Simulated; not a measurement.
# Sn on the Pb site in CsPbCl3: levels by PBEsol and G0W0

Wanted: localised states, quasiparticle levels and excitons of Sn on the Pb site in CsPbCl3.

Method: PBEsol, HSE06, G0W0 and BSE in a supercell, plane waves, PAW.

**1. The structure**

The cell holds 40 atoms: 8 Cs, 1 Sn, 7 Pb and 24 Cl. Its edges and angles: a = 11.210 Å, b = 11.210 Å, c = 11.210 Å, α = 90.0°, β = 90.0°, γ = 90.0°. It derives from CsPbCl3. Nearest the centre at fractional (0.250, 0.250, 0.250): Sn9 at 0.00 Å, Cl29 at 2.77 Å, Cl18 at 2.77 Å, Cl17 at 2.77 Å, Cl25 at 2.77 Å, Cl33 at 2.77 Å, Cl35 at 2.77 Å, Cs1 at 4.85 Å.

The structure was relaxed with PBEsol (ions only). Spin-orbit coupling is left out unless a step names it.

**2. The perfect supercell: PBEsol**

This step: DFT, PBEsol, plane waves, PAW; PAW set soft_1.

The input, input.yaml:

```yaml
crystal:
  lattice:
    - [11.21, 0.0, 0.0]
    - [0.0, 11.21, 0.0]
    - [0.0, 0.0, 11.21]
  atoms:
    - { symbol: Cs, position: [0.0, 0.0, 0.0] }
    - { symbol: Cs, position: [0.0, 0.0, 0.5] }
    - { symbol: Cs, position: [0.0, 0.5, 0.0] }
    - { symbol: Cs, position: [0.0, 0.5, 0.5] }
    - { symbol: Cs, position: [0.5, 0.0, 0.0] }
    - { symbol: Cs, position: [0.5, 0.0, 0.5] }
    - { symbol: Cs, position: [0.5, 0.5, 0.0] }
    - { symbol: Cs, position: [0.5, 0.5, 0.5] }
    - { symbol: Pb, position: [0.25, 0.25, 0.25] }
    - { symbol: Pb, position: [0.25, 0.25, 0.75] }
    - { symbol: Pb, position: [0.25, 0.75, 0.25] }
    - { symbol: Pb, position: [0.25, 0.75, 0.75] }
    - { symbol: Pb, position: [0.75, 0.25, 0.25] }
    - { symbol: Pb, position: [0.75, 0.25, 0.75] }
    - { symbol: Pb, position: [0.75, 0.75, 0.25] }
    - { symbol: Pb, position: [0.75, 0.75, 0.75] }
    - { symbol: Cl, position: [0.25, 0.25, 0.0] }
    - { symbol: Cl, position: [0.25, 0.25, 0.5] }
    - { symbol: Cl, position: [0.25, 0.75, 0.0] }
    - { symbol: Cl, position: [0.25, 0.75, 0.5] }
    - { symbol: Cl, position: [0.75, 0.25, 0.0] }
    - { symbol: Cl, position: [0.75, 0.25, 0.5] }
    - { symbol: Cl, position: [0.75, 0.75, 0.0] }
    - { symbol: Cl, position: [0.75, 0.75, 0.5] }
    - { symbol: Cl, position: [0.0, 0.25, 0.25] }
    - { symbol: Cl, position: [0.0, 0.25, 0.75] }
    - { symbol: Cl, position: [0.0, 0.75, 0.25] }
    - { symbol: Cl, position: [0.0, 0.75, 0.75] }
    - { symbol: Cl, position: [0.5, 0.25, 0.25] }
    - { symbol: Cl, position: [0.5, 0.25, 0.75] }
    - { symbol: Cl, position: [0.5, 0.75, 0.25] }
    - { symbol: Cl, position: [0.5, 0.75, 0.75] }
    - { symbol: Cl, position: [0.25, 0.0, 0.25] }
    - { symbol: Cl, position: [0.25, 0.0, 0.75] }
    - { symbol: Cl, position: [0.25, 0.5, 0.25] }
    - { symbol: Cl, position: [0.25, 0.5, 0.75] }
    - { symbol: Cl, position: [0.75, 0.0, 0.25] }
    - { symbol: Cl, position: [0.75, 0.0, 0.75] }
    - { symbol: Cl, position: [0.75, 0.5, 0.25] }
    - { symbol: Cl, position: [0.75, 0.5, 0.75] }
kpoints:
  mp_grid: { grid: [2, 2, 2] }
hamiltonian:
  xc: pbesol
  pseudopotentials: { kind: paw, paw: { folder: soft_1 }, xc_functional: pbe }
scf:
  occupations: { method: fixed }
  n_extra_bands: 11
output:
  eigenvalues: true
  forces: true
  stress: true
```

Command:

```
$ dft run input.yaml --threads 3 --pin off --max-ram 92160MiB --backend cuda --events-out ev --progress --plain --runs-dir out --devices 1 --max-vram 13GiB
```

Numbers of over 12 decimals in the logs are rounded to 6 here.

The program printed:

```text
scf.n_extra_bands = 11 over 176 filled bands (N_el = 352.0): the run solves 187 bands
GPUs: using 1 of 1 available (devices: 1).
Engine: dft, x86_64-unknown-linux-gnu
Pseudopotentials: kind: paw
Pseudopotential: Cs, paw, valence charge 9, recommended cutoff 420 eV (normal), soft_1/Cs.paw
Pseudopotential: Pb, paw, valence charge 14, recommended cutoff 420 eV (normal), soft_1/Pb.paw
[...]
--- Band table (eV) ---
  k-point 0: bands = [... 172 lower, 3.2343, 3.2343, 3.2343, 4.0529, 5.8583, 5.8583, 5.8583, 6.4599, ... 7 higher]
  k-point 1: bands = [... 172 lower, 2.5946, 2.5946, 3.4297, 3.4297, 6.1558, 6.1558, 6.1558, 6.1558, ... 7 higher]
  k-point 2: bands = [... 172 lower, 2.7861, 2.7861, 2.7861, 2.7861, 6.4263, 6.4263, 6.4263, 6.4263, ... 7 higher]
  k-point 3: bands = [... 172 lower, 1.9299, 1.9299, 1.9299, 1.9299, 7.8656, 7.8656, 7.8656, 7.8656, ... 7 higher]
[key lines of the parts left out:]
SCF converged after 8 iterations
Free energy (F): -164263.649828 eV
Fermi energy:    4.052862 eV
P = ⅓ Tr σ = 0.2776 GPa (2.776 kbar)
```

Run time: 9.2 s. Hardware: 1 × NVIDIA H100 80GB HBM3 (shared by 6 runs) with 3 threads of AMD EPYC 7R13 (Zen 3), shared host; peak memory 1.2 GiB; 8.6 s of CPU time.

Numbers from this step:

* pressure: 0.2776 GPa
* gap: 1.805 eV
* valence top at: k = Γ
* conduction bottom at: k = Γ
* least direct gap: 1.805 eV

In a supercell the zone is folded, so edges from different points of the primitive zone can meet at one k.

**3. The perfect supercell: G0W0**

Now the one-shot GW correction: screening in the RPA, then the self-energy of the levels asked for. This step takes PAW set soft_1 files.

This step: G0W0 on PBEsol, plane waves, PAW; PAW set soft_1.

Changes to input.yaml since step 2:

```diff
@@ -53,6 +53,6 @@
   occupations: { method: fixed }
-  n_extra_bands: 11
-output:
-  eigenvalues: true
-  forces: true
-  stress: true
+gw:
+  n_empty_bands: 1130
+  ecut_chi: 75.0
+  qp_bands: [v5, c5]
+  screening: { model: contour_deformation }
```

The program printed:

```text
GPUs: using 1 of 1 available (devices: 1).
[...]
GPU FFT provider: cuFFT
GPU libraries: cuBLAS 13.8.2, cuFFT 12.4.0, cuSOLVER 12.3.4
Crystal: 40 atoms, lattice volume = 1408.695 Å³
Basis set: ecut = 420 eV, 27609 PW (Γ)
Bands: 216, of which v1, the nominal top of the filled ones, is band 176 counted from 1 (175 counted from 0)
Symmetry: 384 space group operations
[...]
k-points: 4 of 8
[...]
0   179      5.8582    -7.9289    -3.0266   -11.8879  0.8037     6.8088     6.7906  root
[...]
3   178      7.8656    -9.0358    -3.3798   -13.4591  0.7794     8.9425     8.9091  root
     3   179      7.8656    -9.0358    -3.3798   -13.4591  0.7794     8.9425     8.9091  root
     3   180      7.8656    -9.0358    -3.3798   -13.4591  0.7794     8.9425     8.9091  root
     3   181      7.8656    -9.0358    -3.3798   -13.4591  0.7794     8.9425     8.9091  root
[key lines of the parts left out:]
SCF converged after 8 iterations
Free energy (F): -164263.650388 eV
Fermi energy:    4.052857 eV
```

It took 1.9 min on 1 × NVIDIA H100 80GB HBM3 (shared by 6 runs) with 3 threads; peak memory 6.6 GiB; 2.9 min of CPU time.

Numbers from this step:

```
bands summed                                 : 1306
RPA ε∞ on this mesh (eigenvalues)            : 4.624, 4.624, 4.624
plane waves in the screening matrix          : 2103
G0W0 gap on the mesh                         : 2.927 eV
k of the valence top                         : 0, 0, 0
k of the conduction bottom                   : 0, 0, 0
starting gap on the mesh                     : 1.805 eV
least direct G0W0 gap on the computed points : 2.927 eV
```

The gap on the mesh goes from 1.81 eV to 2.93 eV, a correction of +1.12 eV. Between the two edge states, bare exchange in place of the xc potential would open the gap by 5.55 eV, and correlation takes back 4.43 eV.

**4. The perfect supercell: HSE06**

HSE06 mixes in a quarter of exact exchange at short range. Exchange couples all pairs of k points, which makes a full band path dear, so levels are read on the mesh and at chosen points.

This step: DFT, HSE06, plane waves, PAW; PAW set soft_1.

Changes to input.yaml since step 3:

```diff
@@ -49,10 +49,12 @@
 hamiltonian:
-  xc: pbesol
-  pseudopotentials: { kind: paw, paw: { folder: soft_1 }, xc_functional: pbe }
+  xc: hse06
+  pseudopotentials: { kind: paw, paw: { folder: soft_1 } }
 scf:
   occupations: { method: fixed }
-gw:
-  n_empty_bands: 1130
-  ecut_chi: 75.0
-  qp_bands: [v5, c5]
-  screening: { model: contour_deformation }
+  n_extra_bands: 7
+output:
+  eigenvalues: true
+  write_density: true
+  write_potential: true
+  elf: true
+  volumetric_format: npy
```

The program printed:

```text
[...]
GPUs: using 1 of 1 available (devices: 1).
[...]
davidson cushion auto → on  (no smearing: the cushion is to keep the highest requested band from converging to the state above it; pin scf.eigensolver.cushion to override)
[...]
GPU FFT provider: cuFFT
GPU libraries: cuBLAS 13.8.2, cuFFT 12.4.0, cuSOLVER 12.3.4
Crystal: 40 atoms, lattice volume = 1408.695 Å³
Basis set: ecut = 420 eV, 27609 PW (Γ)
[...]
E sigma→0 (E₀):  -166691.019623 eV
Fermi energy:    3.744328 eV
[...]
--- Band table (eV) ---
  k-point 0: bands = [... 172 lower, 2.8029, 2.8029, 2.8029, 3.7443, 6.3536, 6.3536, 6.3536, 6.9686, ... 3 higher]
  k-point 1: bands = [... 172 lower, 2.0778, 2.0778, 3.0592, 3.0592, 6.6544, 6.6544, 6.6544, 6.6544, ... 3 higher]
  k-point 2: bands = [... 172 lower, 2.3406, 2.3406, 2.3406, 2.3406, 6.9311, 6.9311, 6.9311, 6.9311, ... 3 higher]
  k-point 3: bands = [... 172 lower, 1.4027, 1.4027, 1.4027, 1.4027, 8.4378, 8.4378, 8.4378, 8.4378, ... 3 higher]
[key lines of the parts left out:]
Free energy (F): -166691.019623 eV
```

Elapsed: 95 s, on 1 × NVIDIA H100 80GB HBM3 (shared by 6 runs) with 3 threads; peak memory 3 GiB; 2 min of CPU time.

Numbers from this step:

```
gap                  : 2.609 eV
valence top at       : k = Γ
conduction bottom at : k = Γ
least direct gap     : 2.609 eV
```

The gap stands +0.80 eV against PBEsol.

**5. Is the closed shell lowest? The triplet at this geometry**

This step: DFT, PBEsol, plane waves, PAW; PAW set soft_1.

The input, input.yaml:

```yaml
crystal:
  lattice:
    - [11.21, 0.0, 0.0]
    - [0.0, 11.21, 0.0]
    - [0.0, 0.0, 11.21]
  atoms:
    - { symbol: Cs, position: [0.0001113643, 0.0001113643, 0.0001113643] }
    - { symbol: Cs, position: [0.0001113643, 0.0001113643, 0.4998886357] }
    - { symbol: Cs, position: [0.0001113643, 0.4998886357, 0.0001113643] }
    - { symbol: Cs, position: [0.0001113643, 0.4998886357, 0.4998886357] }
    - { symbol: Cs, position: [0.4998886357, 0.0001113643, 0.0001113643] }
    - { symbol: Cs, position: [0.4998886357, 0.0001113643, 0.4998886357] }
    - { symbol: Cs, position: [0.4998886357, 0.4998886357, 0.0001113643] }
    - { symbol: Cs, position: [0.4998886357, 0.4998886357, 0.4998886357] }
    - { symbol: Sn, position: [0.25, 0.25, 0.25] }
    - { symbol: Pb, position: [0.25, 0.25, 0.75] }
    - { symbol: Pb, position: [0.25, 0.75, 0.25] }
    - { symbol: Pb, position: [0.25, 0.75, 0.75] }
    - { symbol: Pb, position: [0.75, 0.25, 0.25] }
    - { symbol: Pb, position: [0.75, 0.25, 0.75] }
    - { symbol: Pb, position: [0.75, 0.75, 0.25] }
    - { symbol: Pb, position: [0.75, 0.75, 0.75] }
    - { symbol: Cl, position: [0.25, 0.25, 0.002870208] }
    - { symbol: Cl, position: [0.25, 0.25, 0.497129792] }
    - { symbol: Cl, position: [0.25, 0.75, 3.11584e-05] }
    - { symbol: Cl, position: [0.25, 0.75, 0.4999688416] }
    - { symbol: Cl, position: [0.75, 0.25, 3.11584e-05] }
    - { symbol: Cl, position: [0.75, 0.25, 0.4999688416] }
    - { symbol: Cl, position: [0.75, 0.75, 7.4397e-06] }
    - { symbol: Cl, position: [0.75, 0.75, 0.4999925603] }
    - { symbol: Cl, position: [0.002870208, 0.25, 0.25] }
    - { symbol: Cl, position: [3.11584e-05, 0.25, 0.75] }
    - { symbol: Cl, position: [3.11584e-05, 0.75, 0.25] }
    - { symbol: Cl, position: [7.4397e-06, 0.75, 0.75] }
    - { symbol: Cl, position: [0.497129792, 0.25, 0.25] }
    - { symbol: Cl, position: [0.4999688416, 0.25, 0.75] }
    - { symbol: Cl, position: [0.4999688416, 0.75, 0.25] }
    - { symbol: Cl, position: [0.4999925603, 0.75, 0.75] }
    - { symbol: Cl, position: [0.25, 0.002870208, 0.25] }
    - { symbol: Cl, position: [0.25, 3.11584e-05, 0.75] }
    - { symbol: Cl, position: [0.25, 0.497129792, 0.25] }
    - { symbol: Cl, position: [0.25, 0.4999688416, 0.75] }
    - { symbol: Cl, position: [0.75, 3.11584e-05, 0.25] }
    - { symbol: Cl, position: [0.75, 7.4397e-06, 0.75] }
    - { symbol: Cl, position: [0.75, 0.4999688416, 0.25] }
    - { symbol: Cl, position: [0.75, 0.4999925603, 0.75] }
kpoints:
  mp_grid: { grid: [2, 2, 2] }
hamiltonian:
  xc: pbesol
  pseudopotentials: { kind: paw, paw: { folder: soft_1 }, xc_functional: pbe }
scf:
  occupations: { method: fermi_dirac, width: 0.01 }
  n_extra_bands: 17
output:
  eigenvalues: true
  forces: true
  stress: true
magnetization:
  spin_polarized: true
  initial_magnetization: 2.0
  spin_locking: { lock_magnetization: hard }
```

The program printed:

```text
[...]
k-point 1 ↑: bands = [... 172 lower, 2.4834, 2.7520, 3.3079, 3.5987, 6.0111, 6.0111, 6.0475, 6.0475, ... 14 higher]
  k-point 2 ↑: bands = [... 172 lower, 2.6304, 2.6947, 2.6947, 3.0667, 6.2183, 6.2883, 6.3500, 6.3500, ... 14 higher]
  k-point 3 ↓: bands = [... 172 lower, 1.8830, 1.8830, 1.8830, 2.5987, 7.7443, 7.7443, 7.7752, 7.7752, ... 14 higher]
[key lines of the parts left out:]
SCF converged after 12 iterations
Magnetization: 2.0000 μB (177.0000 up, 175.0000 down)
Free energy (F): -158453.703885 eV
Fermi energy:    4.652307 (↑ 6.022461, ↓ 3.282153) eV
P = ⅓ Tr σ = -0.2231 GPa (-2.231 kbar)
```

It took 19 s on 1 × NVIDIA H100 80GB HBM3 (shared by 6 runs) with 3 threads; peak memory 1.3 GiB.

(Continued in part 2 of 3.)

[Paths, hosts, dates, memory and timing lines, banners, echoed tables and standing remarks are left out of the program output.]

[Logs are printed without paths, hosts, clocks, repeated set-up lines and the standing remarks that a program may print on its own settings, such as how far it seeks lower states.]

[Runs of the session that timed out or met a known fault of the program may be left out.]

[Cells called generated may have been cut or substituted from an entry of the Crystallography Open Database or the Materials Project.]

[Hosts, paths, dates, database ids (printed as entryN), source tags and the programs' standing remarks are cut or masked in the printed files.]
